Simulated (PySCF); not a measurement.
W(O)(S)(Cl)(SH) (ClHOS2W), SMILES [O]=[W](=[S])([SH])[Cl], multiplicity 1. Geometry: PBE-D3(BJ)/def2-SVP. The multiplicity is an assumed one; no other spin state was optimised. The structure was generated by enumeration; whether it is a known compound was not checked. The def2 effective core potentials stand for the cores of W; spin–orbit coupling is left out. Other conformers were not sampled.

Computed equilibrium geometry at PBE-D3(BJ)/def2-SVP (PySCF confirms it by a frequency run) as a Z-matrix (one conformer of several):
```
W
O 1 1.7133
S 1 2.1513 2 109.03
Cl 1 2.2859 2 110.47 3 121.14
S 1 2.3384 2 104.39 3 -115.82
H 5 1.3668 1 94.99 2 157.53
```
Charge 0, spin multiplicity 1.
